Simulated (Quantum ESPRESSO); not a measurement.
# Worked example: self-consistent single point of Li3N (P6/mmm, 4 atoms in the cell) in Quantum ESPRESSO

Computed with PBE, PseudoDojo standard norm-conserving (PBE) pseudopotentials (plane waves; Quantum ESPRESSO).

Input:

```fortran
&control
  calculation = 'scf'
  prefix = 'run'
  outdir = './out'
  pseudo_dir = './'
  verbosity = 'high'
  tprnfor = .true.
  tstress = .true.
/
&system
  ibrav = 0
  nat = 4
  ntyp = 2
  ecutwfc = 85
  occupations = 'smearing'
  smearing = 'fermi-dirac'
  degauss = 0.000734986
/
&electrons
  conv_thr = 1.0d-10
  mixing_beta = 0.3
/
ATOMIC_SPECIES
Li     6.9400  Li.upf
N     14.0070  N.upf
CELL_PARAMETERS bohr
   3.43150656    -5.94354370     0.00000000
   3.43150656     5.94354370     0.00000000
   0.00000000     0.00000000     7.27667390
ATOMIC_POSITIONS angstrom
Li    1.81587507    1.04839596    0.00000000
Li    1.81587507   -1.04839596    0.00000000
Li    0.00000000    0.00000000    1.92532500
N     0.00000000    0.00000000    0.00000000
K_POINTS automatic
8 8 7  0 0 0
```

Log, with long lists cut:

```
     Message from routine setup:
     using ibrav=0 with symmetry is DISCOURAGED, use correct ibrav instead
     G-vector sticks info
     --------------------
     sticks:   dense  smooth     PW     G-vecs:    dense   smooth      PW
     Sum        1111    1111    313                31501    31501    4907

     bravais-lattice index     =            0
     lattice parameter (alat)  =       6.8630  a.u.
     unit-cell volume          =     296.8200 (a.u.)^3
     number of atoms/cell      =            4
     number of atomic types    =            2
     number of electrons       =        14.00
     number of Kohn-Sham states=           11
     kinetic-energy cutoff     =      85.0000  Ry
     charge density cutoff     =     340.0000  Ry
     scf convergence threshold =      1.0E-10
     mixing beta               =       0.3000
     number of iterations used =            8  plain     mixing
     Exchange-correlation= PBE
                           (   1   4   3   4   0   0   0)

     crystal axes: (cart. coord. in units of alat)
               a(1) = (   0.500000  -0.866025   0.000000 )
               a(2) = (   0.500000   0.866025   0.000000 )
               a(3) = (   0.000000   0.000000   1.060274 )

     reciprocal axes: (cart. coord. in units 2 pi/alat)
               b(1) = (  1.000000 -0.577350  0.000000 )
               b(2) = (  1.000000  0.577350 -0.000000 )
               b(3) = ( -0.000000  0.000000  0.943152 )

     ./Li.upf
     Pseudo is Norm-conserving, Zval =  3.0
     Using radial grid of 1944 points,  4 beta functions with:

     ./N.upf
     Pseudo is Norm-conserving + core correction, Zval =  5.0
     Using radial grid of 1058 points,  4 beta functions with:

     atomic species   valence    mass     pseudopotential
     Li                3.00     6.94000     Li( 1.00)
     N                 5.00    14.00700     N ( 1.00)

     24 Sym. Ops., with inversion, found

   Cartesian axes

     site n.     atom                  positions (alat units)
         1        Li     tau(   1) = (   0.5000000   0.2886751   0.0000000  )
         2        Li     tau(   2) = (   0.5000000  -0.2886751   0.0000000  )
         3        Li     tau(   3) = (   0.0000000   0.0000000   0.5301370  )
         4        N      tau(   4) = (   0.0000000   0.0000000   0.0000000  )

   Crystallographic axes

     site n.     atom                  positions (cryst. coord.)
         1        Li     tau(   1) = (  0.3333333  0.6666667  0.0000000  )
         2        Li     tau(   2) = (  0.6666667  0.3333333  0.0000000  )
         3        Li     tau(   3) = (  0.0000000  0.0000000  0.5000000  )
         4        N      tau(   4) = (  0.0000000  0.0000000  0.0000000  )

     number of k points=    40  Fermi-Dirac smearing, width (Ry)=  0.0007
                       cart. coord. in units 2pi/alat
        k(    1) = (   0.0000000   0.0000000   0.0000000), wk =   0.0044643
        k(    2) = (   0.0000000   0.0000000   0.1347361), wk =   0.0089286
        k(    3) = (   0.0000000   0.0000000   0.2694721), wk =   0.0089286
   [... 37 lines left out ...]

     Dense  grid:    31501 G-vectors     FFT dimensions: (  45,  45,  45)

     Initial potential from superposition of free atoms

     starting charge      13.9863, renormalised to      14.0000

     Self-consistent Calculation

     iteration #  1     ecut=    85.00 Ry     beta= 0.30
     Davidson diagonalization with overlap

---- Real-time Memory Report at c_bands before calling an iterative solver
            82 MiB given to the printing process from OS
            49 MiB allocation reported by mallinfo(arena+hblkhd)
------------------
     ethr =  1.00E-02,  avg # of iterations =  4.8

     total energy              =     -63.89050933 Ry
     estimated scf accuracy    <       1.16830609 Ry

     iteration #  2     ecut=    85.00 Ry     beta= 0.30
     Davidson diagonalization with overlap

---- Real-time Memory Report at c_bands before calling an iterative solver
            96 MiB given to the printing process from OS
            58 MiB allocation reported by mallinfo(arena+hblkhd)
------------------
     ethr =  8.35E-03,  avg # of iterations =  2.0

     total energy              =     -64.09072725 Ry
     estimated scf accuracy    <       0.04903676 Ry

     iteration #  3     ecut=    85.00 Ry     beta= 0.30
     Davidson diagonalization with overlap

---- Real-time Memory Report at c_bands before calling an iterative solver
            97 MiB given to the printing process from OS
            59 MiB allocation reported by mallinfo(arena+hblkhd)
------------------
     ethr =  3.50E-04,  avg # of iterations =  3.3

     total energy              =     -64.08585649 Ry
     estimated scf accuracy    <       0.02119255 Ry

   [... 8 blocks of this kind left out ...]

     iteration # 12     ecut=    85.00 Ry     beta= 0.30
     Davidson diagonalization with overlap

---- Real-time Memory Report at c_bands before calling an iterative solver
           104 MiB given to the printing process from OS
            66 MiB allocation reported by mallinfo(arena+hblkhd)
------------------
     ethr =  2.91E-12,  avg # of iterations =  2.0

     total energy              =     -64.08740250 Ry
     estimated scf accuracy    <          1.4E-10 Ry

     iteration # 13     ecut=    85.00 Ry     beta= 0.30
     Davidson diagonalization with overlap

---- Real-time Memory Report at c_bands before calling an iterative solver
           104 MiB given to the printing process from OS
            66 MiB allocation reported by mallinfo(arena+hblkhd)
------------------
     ethr =  1.00E-12,  avg # of iterations =  1.9

     End of self-consistent calculation

          k = 0.0000 0.0000 0.0000 (  3975 PWs)   bands (ev):

   -42.1815 -41.8341 -41.6638  -9.1348   0.7844   2.1185   2.1185   3.4134
     9.6658   9.6658  10.6689

     occupation numbers
     1.0000   1.0000   1.0000   1.0000   1.0000   1.0000   1.0000   0.0000
     0.0000   0.0000   0.0000

          k = 0.0000 0.0000 0.1347 (  3921 PWs)   bands (ev):

   -42.1810 -41.8341 -41.6641  -9.1462   0.4608   2.1564   2.1564   3.9805
     9.7914   9.7914  10.4197

     occupation numbers
     1.0000   1.0000   1.0000   1.0000   1.0000   1.0000   1.0000   0.0000
     0.0000   0.0000   0.0000

   [... 38 blocks of this kind left out ...]

     the Fermi energy is     2.5422 ev

!    total energy              =     -64.08740250 Ry
     estimated scf accuracy    <          9.9E-12 Ry
     smearing contrib. (-TS)   =      -0.00000000 Ry
     internal energy E=F+TS    =     -64.08740250 Ry

     The total energy is F=E-TS. E is the sum of the following terms:
     one-electron contribution =     -34.53370514 Ry
     hartree contribution      =      17.59935817 Ry
     xc contribution           =     -16.37146738 Ry
     ewald contribution        =     -30.78158815 Ry

     convergence has been achieved in  13 iterations

     Forces acting on atoms (cartesian axes, Ry/au):

     atom    1 type  1   force =    -0.00000000   -0.00000000   -0.00000000
   [... zero for the other atoms too ...]

     Total force =     0.000000     Total SCF correction =     0.000000

          total   stress  (Ry/bohr**3)                   (kbar)     P=        3.30
   0.00001182   0.00000000   0.00000000            1.74        0.00        0.00
   0.00000000   0.00001182   0.00000000            0.00        1.74        0.00
   0.00000000   0.00000000   0.00004356            0.00        0.00        6.41

   JOB DONE.
```

The run converged in 13 iterations.

The starting cell has typed, rounded lattice constants, without a prior relaxation at this level. Its lattice was rescaled by up to half a per cent.

Cost on one core of a shared machine: roughly 70 s.
